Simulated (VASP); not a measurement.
**What goes wrong when SrCo2P2 is relaxed with a bad input**

Aim: see how common mistakes in a VASP relaxation show up, on SrCo2P2. The starting structure is a measured crystal structure from the Crystallography Open Database. The first relaxation on each setting starts from this cell expanded by 3 % in volume.

Calculated with VASP 6.6.1; Kohn-Sham DFT with plane waves and PAW; PBEsol.

## Step 1: The structure

It takes space group I4/mmm (No. 139, tetragonal). Conventional cell: a = 3.794 Å, b = 3.794 Å, c = 11.610 Å, α = 90.00°, β = 90.00°, γ = 90.00°. Sr has 8 P at 3.18 Å and 8 Co at 3.47 Å nearest. Co has 4 P at 2.24 Å and 4 Co at 2.68 Å and 4 Sr at 3.47 Å nearest. P has 4 Co at 2.24 Å and 4 Sr at 3.18 Å nearest. Farther neighbours are not listed.

## Step 2: Reference relaxation

This run starts from the cell of an earlier relaxation, which isn't shown; the restart sets up the plane waves anew.

Contents of INCAR:

```
SYSTEM = SrCo2P2
PREC = Accurate
ENCUT = 450
EDIFF = 1E-06
NELM = 100
ISMEAR = 1
SIGMA = 0.15
LREAL = .FALSE.
ALGO = Normal
GGA = PS
NBANDS = 27
ISPIN = 2
MAGMOM = 0 2 -2 0 0
LASPH = .TRUE.
LMAXMIX = 4
LORBIT = 11
LWAVE = .FALSE.
LCHARG = .FALSE.
KPAR = 8
IBRION = 2
NSW = 50
ISIF = 3
EDIFFG = -0.006
```

Contents of POSCAR:

```
SrCo2P2
1.0
    0.0000000000     -3.6777805795      0.0000000000
   -3.6777805795      0.0000000000      0.0000000000
    1.8388902897     -1.8388902897     -5.8536271211
Sr Co P
1 2 2
Direct
    0.0000000000      0.0000000000      0.0000000000
    0.2500000000      0.2500000000      0.5000000000
    0.7500000000      0.7500000000      0.5000000000
    0.6483183594      0.3516816406      0.7033632813
    0.3516816406      0.6483183594      0.2966367187
```

Contents of KPOINTS:

```
Automatic mesh
0
Gamma
8 8 8
0 0 0
```

PAW data sets: Sr_sv, Co and P (PBE family, release 64).

The run is started by

```bash
mpirun -np 8 vasp_std
```

Output:

```text
[banner, memory and clock lines left out]
running    8 mpi-ranks, on    1 nodes
 distrk:  each k-point on    1 cores,    8 groups
 distr:  one band on    1 cores,    1 groups

 POSCAR found type information on POSCAR SrCoP
 POSCAR found :  3 types and       5 ions
|                                                                             |
|           W    W    AA    RRRRR   N    N  II  N    N   GGGG   !!!           |
|           W    W   A  A   R    R  NN   N  II  NN   N  G    G  !!!           |
|           W    W  A    A  R    R  N N  N  II  N N  N  G       !!!           |
|           W WW W  AAAAAA  RRRRR   N  N N  II  N  N N  G  GGG   !            |
|           WW  WW  A    A  R   R   N   NN  II  N   NN  G    G                |
|           W    W  A    A  R    R  N    N  II  N    N   GGGG   !!!           |
|                                                                             |
|     For optimal performance we recommend to set                             |
|       NCORE = 2 up to number-of-cores-per-socket                            |
|     NCORE specifies how many cores store one orbital (NPAR=cpu/NCORE).      |
|     This setting can greatly improve the performance of VASP for DFT.       |
|     The default, NCORE=1 might be grossly inefficient on modern             |
|     multi-core architectures or massively parallel machines. Do your        |
|     Unfortunately you need to use the default for GW and RPA                |
|     calculations (for HF NCORE is supported but not extensively tested      |
|     yet).                                                                   |
|                                                                             |

|                                                                             |
|               ----> ADVICE to this user running VASP <----                  |
|                                                                             |
|     You enforced a specific xc type in the INCAR file but a different       |
|     [... a line on the potential file left out ...]
|     I HOPE YOU KNOW WHAT YOU ARE DOING!                                     |
|                                                                             |

 LDA part: xc-table for (Slater+PW92), standard interpolation
 POSCAR, INCAR and KPOINTS ok, starting setup
 FFT: planning ... GRIDC
 FFT: planning ... GRID_SOFT
 FFT: planning ... GRID
 WAVECAR not read
 entering main loop
       N       E                     dE             d eps       ncg     rms          rms(c)
DAV:   1     0.264164387226E+03    0.26416E+03   -0.15800E+04  6372   0.134E+03
DAV:   2    -0.141753727831E+02   -0.27834E+03   -0.26740E+03  6426   0.322E+02
DAV:   3    -0.365108854211E+02   -0.22336E+02   -0.21786E+02  7945   0.103E+02
DAV:   4    -0.375245780626E+02   -0.10137E+01   -0.10069E+01 10516   0.201E+01
DAV:   5    -0.375557861748E+02   -0.31208E-01   -0.31183E-01  9264   0.289E+00    0.339E+01
DAV:   6    -0.507896385546E+02   -0.13234E+02   -0.13009E+02  8185   0.146E+02    0.380E+01
DAV:   7    -0.327882533567E+02    0.18001E+02   -0.51158E+01  7968   0.113E+02    0.103E+01
DAV:   8    -0.336175832566E+02   -0.82933E+00   -0.82260E+00  8958   0.158E+01    0.826E+00
DAV:   9    -0.333361759693E+02    0.28141E+00   -0.10260E+00  8866   0.127E+01    0.301E+00
DAV:  10    -0.333454888754E+02   -0.93129E-02   -0.94710E-02  8420   0.255E+00    0.212E+00
DAV:  11    -0.333419848656E+02    0.35040E-02   -0.15567E-02 10499   0.135E+00    0.559E-01
DAV:  12    -0.333413739970E+02    0.61087E-03   -0.62606E-03  9248   0.909E-01    0.329E-01
DAV:  13    -0.333410154203E+02    0.35858E-03   -0.12752E-03  9826   0.455E-01    0.163E-01
DAV:  14    -0.333409830504E+02    0.32370E-04   -0.12351E-04 10114   0.859E-02    0.925E-02
DAV:  15    -0.333409717190E+02    0.11331E-04   -0.18734E-05 10082   0.547E-02    0.457E-02
DAV:  16    -0.333409677603E+02    0.39588E-05   -0.98888E-06  9886   0.284E-02    0.142E-02
DAV:  17    -0.333409675326E+02    0.22764E-06   -0.10209E-06  4171   0.104E-02
   1 F= -.33340968E+02 E0= -.33337948E+02  d E =-.333410E+02  mag=     0.0000
[... from here on, the cycles between the ionic steps are left out ...]
   2 F= -.33340964E+02 E0= -.33337969E+02  d E =0.381119E-05  mag=    -0.0000
   3 F= -.33340906E+02 E0= -.33337982E+02  d E =0.617465E-04  mag=    -0.0000
   4 F= -.33340957E+02 E0= -.33337996E+02  d E =0.107503E-04  mag=    -0.0000
   5 F= -.33340962E+02 E0= -.33337984E+02  d E =0.566793E-05  mag=     0.0000
   6 F= -.33340962E+02 E0= -.33337979E+02  d E =0.509308E-05  mag=    -0.0000
   7 F= -.33340973E+02 E0= -.33338001E+02  d E =-.104314E-04  mag=     0.0000
   8 F= -.33340977E+02 E0= -.33338030E+02  d E =-.148718E-04  mag=    -0.0000
   9 F= -.33340859E+02 E0= -.33337938E+02  d E =0.103372E-03  mag=     0.0000
  10 F= -.33340953E+02 E0= -.33338008E+02  d E =0.955573E-05  mag=     0.0000
  11 F= -.33340968E+02 E0= -.33338008E+02  d E =-.526382E-05  mag=    -0.0000
  12 F= -.33340974E+02 E0= -.33338012E+02  d E =-.114524E-04  mag=    -0.0000
  13 F= -.33340976E+02 E0= -.33338014E+02  d E =-.131490E-04  mag=     0.0000
  14 F= -.33340976E+02 E0= -.33338015E+02  d E =-.139949E-04  mag=    -0.0000
  15 F= -.33340984E+02 E0= -.33338021E+02  d E =-.728235E-05  mag=     0.0000
  16 F= -.33340955E+02 E0= -.33338018E+02  d E =0.209508E-04  mag=     0.0000
  17 F= -.33340979E+02 E0= -.33338045E+02  d E =-.241362E-05  mag=    -0.0000
  18 F= -.33340983E+02 E0= -.33338040E+02  d E =-.654567E-05  mag=    -0.0000
  19 F= -.33340983E+02 E0= -.33338034E+02  d E =-.681517E-05  mag=     0.0000
 curvature:  -0.03 expect dE=-0.766E-06 dE for cont linesearch -0.351E-06
 ZBRENT: interpolating
 opt :   0.3009  next Energy=   -33.340984 (dE=-0.740E-05)
 bond charge predicted
       N       E                     dE             d eps       ncg     rms          rms(c)
DAV:   1    -0.333409839910E+02   -0.78113E-06   -0.91456E-06  6566   0.338E-02    0.107E-02
DAV:   2    -0.333409893846E+02   -0.53936E-05   -0.30188E-05  8014   0.754E-02    0.231E-02
DAV:   3    -0.333409830992E+02    0.62855E-05   -0.17390E-05  7520   0.594E-02    0.228E-03
DAV:   4    -0.333409831600E+02   -0.60828E-07   -0.63687E-07  3217   0.431E-03
  20 F= -.33340983E+02 E0= -.33338032E+02  d E =-.672555E-05  mag=    -0.0000
 curvature:  -0.05 expect dE=-0.367E-06 dE for cont linesearch -0.355E-07
 trial: gam= 0.00000 g(F)=  0.222E-05 g(S)=  0.550E-05 ort =-0.648E-05 (trialstep = 0.270E+00)
 search vector abs. value=  0.772E-05
 reached required accuracy - stopping structural energy minimisation
```

Wall time 2.8 min (8 MPI ranks of Intel Xeon 6975P-C (Granite Rapids), shared host); peak memory 3 GiB.

Lines that name or quote the potential files are left out of all logs, and their timing lines are given in words.

From OUTCAR (step 2):

```text
ion  position               nearest neighbor table
   1  0.000  0.000  0.000-   4 3.13   5 3.13   4 3.13   5 3.13   4 3.13   5 3.13   5 3.13   4 3.13
                             3 3.46   2 3.46   3 3.46   2 3.46   2 3.46   3 3.46   2 3.46   3 3.46
   2  0.250  0.250  0.500-   5 2.19   4 2.19   4 2.19   5 2.19   3 2.60   3 2.60   3 2.60   3 2.60
                             1 3.46   1 3.46   1 3.46   1 3.46
   3  0.750  0.750  0.500-   5 2.19   4 2.19   4 2.19   5 2.19   2 2.60   2 2.60   2 2.60   2 2.60
                             1 3.46   1 3.46   1 3.46   1 3.46
   4  0.648  0.352  0.703-   2 2.19   3 2.19   3 2.19   2 2.19   1 3.13   1 3.13   1 3.13   1 3.13

  LATTYP: Found a body centered tetragonal cell.
 ALAT       =     3.6777805795
 C/A-ratio  =     3.1832389098

 Subroutine GETGRP returns: Found 16 space group operations
 (whereof 16 operations were pure point group operations)

The static configuration has the point symmetry D_4h.

 Found     59 irreducible k-points:

   k-points           NKPTS =     59   k-points in BZ     NKDIM =     59   number of bands    NBANDS=     27

   dimension x,y,z NGX =    28 NGY =   28 NGZ =   48
   dimension x,y,z NGXF=    56 NGYF=   56 NGZF=   96

   ENCUT  =  450.0 eV  33.07 Ry    5.75 a.u.   6.36  6.36 11.08*2*pi/ulx,y,z

   NELECT =      38.0000    total number of electrons

 k-points in reciprocal lattice and weights: Automatic mesh
   0.00000000  0.00000000  0.00000000       0.002
   0.12500000  0.00000000  0.00000000       0.016
   0.25000000  0.00000000  0.00000000       0.016
   0.37500000  0.00000000 -0.00000000       0.016
   0.50000000  0.00000000  0.00000000       0.008
   0.12500000  0.12500000  0.00000000       0.008
   0.25000000  0.12500000  0.00000000       0.031
   0.37500000  0.12500000 -0.00000000       0.031
   0.50000000  0.12500000 -0.00000000       0.031
[...]
-0.12500000  0.12500000  0.37500000       0.008
   0.00000000  0.00000000  0.50000000       0.002

 average (electrostatic) potential at core
       1 -33.1842       2 -80.9500       3 -80.9500       4 -81.0797       5 -81.0797

 E-fermi :   7.6143

 spin component 1
 k-point     1 :       0.0000    0.0000    0.0000
  band No.  band energies     occupation
    ...
     15       5.9254      1.00000
     16       6.5514      1.00000
     17       6.8821      1.00000
     18       6.8821      1.00000
     19       7.3264      1.01029
     20       8.3183     -0.00000
     21       9.9822     -0.00000
     22       9.9822     -0.00000
     23      10.3250     -0.00000
     24      11.3025      0.00000
    ...

 k-point     2 :       0.1250    0.0000    0.0000
  band No.  band energies     occupation
    ...
     15       5.9507      1.00000
     16       6.4516      1.00000
     17       6.6634      1.00000
     18       6.6667      1.00000
     19       7.5588      0.79063
     20       8.0896     -0.00004
     21       9.7475     -0.00000
     22       9.8809     -0.00000
     23      10.1359     -0.00000
     24      11.7857      0.00000
    ...

 k-point     3 :       0.2500    0.0000    0.0000
  band No.  band energies     occupation
    ...
     15       6.0504      1.00000
     16       6.1720      1.00000
     17       6.2741      1.00000
     18       6.3753      1.00000
     19       7.5757      0.70992
     20       8.0053     -0.00071
     21       9.3151     -0.00000
     22       9.5391     -0.00000
     23      10.5335     -0.00000
     24      11.7292      0.00000
    ...

 k-point     4 :       0.3750    0.0000   -0.0000
  band No.  band energies     occupation
    ...
     15       5.7931      1.00000
     16       5.8039      1.00000
     17       5.9653      1.00000
     18       6.1915      1.00000
     19       7.5612      0.77984
     20       8.3827     -0.00000
     21       8.9291     -0.00000
     22       9.1743     -0.00000
     23      10.6428      0.00000
     24      11.7290      0.00000
    ...

 k-point     5 :       0.5000    0.0000    0.0000
  band No.  band energies     occupation
    ...
     14       5.3220      1.00000
     15       5.5181      1.00000
     16       5.5256      1.00000
     17       5.9056      1.00000
     18       6.0623      1.00000
     19       8.0174     -0.00048
     20       8.3238     -0.00000
     21       8.4157     -0.00000
     22       9.3824     -0.00000
     23      10.4351     -0.00000
    ...

 k-point     6 :       0.1250    0.1250    0.0000
  band No.  band energies     occupation
    ...
     15       5.9573      1.00000
     16       6.3717      1.00000
     17       6.4904      1.00000
     18       6.5342      1.00000
     19       7.5741      0.71812
     20       8.0148     -0.00052
     21       8.9578     -0.00000
     22      10.0563     -0.00000
     23      10.6497      0.00000
     24      11.7831      0.00000
    ...

  Total       -0.0168646     -0.0168646     -0.0010506      0.0000000      0.0000000     -0.0000000
  in kB       -0.3413761     -0.3413761     -0.0212663      0.0000000      0.0000000     -0.0000000
  external PRESSURE =      -0.2346729 kB  Pullay stress =       0.0000000 kB

  energy-cutoff  :      450.00
  volume of cell :       79.15
      direct lattice vectors                 reciprocal lattice vectors
    -0.000000000 -3.676699087  0.000000000    -0.000000000 -0.271983096  0.085395090
    -3.676699087 -0.000000000 -0.000000000    -0.271983096 -0.000000000 -0.085395090
     1.838349543 -1.838349543 -5.855137571     0.000000000 -0.000000000 -0.170790180

 POSITION                                       TOTAL-FORCE (eV/Angst)
 -----------------------------------------------------------------------------------
     -0.00000     -0.00000     -0.00000         0.000000      0.000000      0.000000
     -0.00000     -1.83835     -2.92757        -0.000000     -0.000000     -0.000000
     -1.83835     -3.67670     -2.92757        -0.000000      0.000000      0.000000
      0.00000     -3.67670     -4.11863        -0.000000      0.000000     -0.004799
     -1.83835     -1.83835     -1.73651         0.000000     -0.000000      0.004799
 -----------------------------------------------------------------------------------
    total drift:                                0.000000     -0.000000     -0.000000

  FREE ENERGIE OF THE ION-ELECTRON SYSTEM (eV)
  ---------------------------------------------------
  free  energy   TOTEN  =       -33.3409831600 eV

  energy  without entropy=      -33.3321292789  energy(sigma->0) =      -33.33803187

 reached required accuracy - stopping structural energy minimisation

 total charge
# of ion       s       p       d       tot
------------------------------------------
    1        2.010   5.747   0.283   8.040
    2        0.472   0.622   7.506   8.600
    3        0.472   0.622   7.506   8.600
    4        1.029   1.478   0.000   2.507
    5        1.029   1.478   0.000   2.507
--------------------------------------------------
tot          5.012   9.946  15.296  30.254

 magnetization (x)
# of ion       s       p       d       tot
------------------------------------------
    1        0.000   0.000   0.000   0.000
    2       -0.000  -0.000  -0.000  -0.000
    3        0.000   0.000   0.000   0.000
    4        0.000   0.000   0.000   0.000
    5        0.000   0.000   0.000   0.000
--------------------------------------------------
tot          0.000   0.000   0.000   0.000

[... 1 further part left out ...]
```

Logs of long relaxations may skip ionic steps without a mark.

The moments of the start collapse, so the state is non-magnetic; other starts or orders were not tried. The PAW data sets were made with PBE, which is usual practice but a small mismatch for other functionals. The run keeps the 16 symmetry operations of its start, so it cannot find a distortion of lower symmetry.

The reference relaxation ends at 15.830 Å³ an atom.

## Step 3: Relaxation with a k mesh far too coarse

A slip made on purpose: a k mesh far too coarse. Against step 2 the input has a 1×1×1 mesh (also changed: NELM, NCORE and KPAR).

Changes to INCAR since step 2:

```diff
@@ -4,3 +4,3 @@
 EDIFF = 1E-06
-NELM = 100
+NELM = 60
 ISMEAR = 1
@@ -18,3 +18,3 @@
 LCHARG = .FALSE.
-KPAR = 8
+NCORE = 8
 IBRION = 2
```

Contents of POSCAR:

```
SrCo2P2
1.0
    0.0000000000     -3.8315667996      0.0000000000
   -3.8315667996      0.0000000000      0.0000000000
    1.9157833998     -1.9157833998     -5.8624789857
Sr Co P
1 2 2
Direct
    0.0000000000      0.0000000000      0.0000000000
    0.2500000000      0.2500000000      0.5000000000
    0.7500000000      0.7500000000      0.5000000000
    0.6475000000      0.3525000000      0.7050000000
    0.3525000000      0.6475000000      0.2950000000
```

Contents of KPOINTS:

```
Automatic mesh
0
Gamma
1 1 1
0 0 0
```

The run is started by

```bash
mpirun -np 8 vasp_std
```

Output:

```text
[banner, memory and clock lines left out]
running    8 mpi-ranks, on    1 nodes
[...]
[... a notice as in an earlier step ...]

 [... a notice as in an earlier step ...]

 LDA part: xc-table for (Slater+PW92), standard interpolation
 POSCAR, INCAR and KPOINTS ok, starting setup
[...]
entering main loop
       N       E                     dE             d eps       ncg     rms          rms(c)
DAV:   1     0.272946305054E+03    0.27295E+03   -0.16028E+04   108   0.134E+03
DAV:   2    -0.719676840849E+01   -0.28014E+03   -0.26986E+03   108   0.312E+02
DAV:   3    -0.298380861637E+02   -0.22641E+02   -0.22088E+02   152   0.994E+01
DAV:   4    -0.308783735521E+02   -0.10403E+01   -0.10336E+01   168   0.199E+01
[...]
DAV:  18    -0.278741925255E+02    0.72885E-05   -0.34253E-05   189   0.419E-02    0.686E-02
DAV:  19    -0.278741848858E+02    0.76397E-05   -0.30086E-06   128   0.142E-02    0.529E-03
DAV:  20    -0.278741849357E+02   -0.49910E-07   -0.38460E-07    66   0.414E-03
[...]
5 F= -.29408532E+02 E0= -.29413858E+02  d E =-.226886E+00  mag=    -0.0000
   7 F= -.29427890E+02 E0= -.29432587E+02  d E =-.193582E-01  mag=    -0.0000
   9 F= -.29430384E+02 E0= -.29433973E+02  d E =-.242003E-02  mag=    -0.0000
  11 F= -.29430586E+02 E0= -.29432931E+02  d E =-.101041E-03  mag=     0.0000
  13 F= -.29430987E+02 E0= -.29434055E+02  d E =-.501822E-03  mag=     0.0000
  15 F= -.29430994E+02 E0= -.29433938E+02  d E =-.508954E-03  mag=     0.0000
  17 F= -.29430976E+02 E0= -.29434006E+02  d E =0.180735E-04  mag=     0.0000
  19 F= -.29431070E+02 E0= -.29434217E+02  d E =-.907081E-04  mag=     0.0000
  21 F= -.29425412E+02 E0= -.29428595E+02  d E =0.556696E-02  mag=     0.0000
  23 F= -.29430393E+02 E0= -.29433475E+02  d E =0.586416E-03  mag=    -0.0000
  25 F= -.29430787E+02 E0= -.29433771E+02  d E =-.393820E-03  mag=     0.0000
  27 F= -.29430991E+02 E0= -.29433957E+02  d E =-.597698E-03  mag=     0.0000
  29 F= -.29431037E+02 E0= -.29433971E+02  d E =-.643677E-03  mag=     0.0000
  31 F= -.29431091E+02 E0= -.29434082E+02  d E =-.698109E-03  mag=    -0.0000
  32 F= -.29431096E+02 E0= -.29434007E+02  d E =-.702889E-03  mag=    -0.0000
  33 F= -.29431096E+02 E0= -.29433990E+02  d E =-.703561E-03  mag=     0.0000
[...]
reached required accuracy - stopping structural energy minimisation
```

Elapsed: 52 s, on 8 MPI ranks; peak memory 0.95 GiB; 6.8 min of CPU time.

From OUTCAR (step 3):

```text
  Total       -0.0140611     -0.0140611     -0.0240438      0.0000000      0.0000000      0.0000000
  in kB       -0.2772164     -0.2772164     -0.4740284      0.0000000      0.0000000      0.0000000
  external PRESSURE =      -0.3428204 kB  Pullay stress =       0.0000000 kB

 POSITION                                       TOTAL-FORCE (eV/Angst)
 -----------------------------------------------------------------------------------
     -0.00000     -0.00000     -0.00000        -0.000000     -0.000000     -0.000000
      0.00000     -2.04059     -2.43955         0.000000      0.000000     -0.000000
     -2.04059     -4.08118     -2.43955        -0.000000      0.000000     -0.000000
      0.00000     -4.08118     -3.34583        -0.000000      0.000000      0.005303
     -2.04059     -2.04059     -1.53326         0.000000     -0.000000     -0.005303
 -----------------------------------------------------------------------------------
    total drift:                                0.000000     -0.000000     -0.000000

  FREE ENERGIE OF THE ION-ELECTRON SYSTEM (eV)
  ---------------------------------------------------
  free  energy   TOTEN  =       -29.4310963953 eV

  energy  without entropy=      -29.4397783084  energy(sigma->0) =      -29.43399037

 magnetization (x)
# of ion       s       p       d       tot
------------------------------------------
    1        0.000   0.000   0.000   0.000
    2        0.000  -0.000  -0.000  -0.000
    3       -0.000   0.000   0.000   0.000
    4        0.000   0.000   0.000   0.000
    5        0.000   0.000   0.000   0.000
--------------------------------------------------
tot          0.000   0.000   0.000   0.000

[... 1 part as in an earlier step ...]

[... 3 further parts left out ...]
[key lines of the parts left out:]
E-fermi :   7.8649
```

With a k mesh far too coarse the cell ends at 16.253 Å³ an atom, +2.67 % from the reference, a by +11.0 % and c by -16.7 %.

(Continued in part 2 of 2.)

[Lines on the potential files, build, host, timing and source positions are cut from VASP's logs without a mark.]

[Logs are printed without paths, hosts, clocks, repeated set-up lines and the standing remarks that a program may print on its own settings, such as how far it seeks lower states.]

[Hosts, paths, dates, database ids (printed as entryN), source tags and the programs' standing remarks are cut or masked in the printed files.]
